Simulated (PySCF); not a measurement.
Gas-phase reaction: Cu₂ + H₂ → 2 CuH

Method: PySCF energies plus ideal-gas RRHO corrections (1 bar). † marks an energy on the PBE0/def2-TZVP geometry and frequencies; other levels use their own. MP2 freezes the core. 6-31G* has spherical d functions here. All species are closed-shell singlets. B3LYP is the form with VWN-RPA correlation. Cu: all electrons, no relativistic terms. MP2 isn't extrapolated to the basis-set limit.

| level | ΔH°(298 K), kJ |
|---|---|
| B3LYP/6-31G* | 133 |
| B3LYP/def2-TZVP† | 112 |
| M06-2X/def2-TZVP† | ___ |
| MP2/def2-SVP† | 116 |
| MP2/def2-TZVPP† | 94 |
| PBE/def2-TZVP† | ___ |
| PBE0/def2-QZVP† | 103 |
| PBE0/def2-SVP† | ___ |
| PBE0/def2-TZVP | ___ |
| r2SCAN/def2-TZVP† | 101 |
| ωB97M-V/def2-TZVP† | 97 |

Question: Some entries are withheld; supply them.

Answer: 
- M06-2X/def2-TZVP†, ΔH°(298 K), kJ: 150
- PBE/def2-TZVP†, ΔH°(298 K), kJ: 103
- PBE0/def2-SVP†, ΔH°(298 K), kJ: 107
- PBE0/def2-TZVP, ΔH°(298 K), kJ: 111
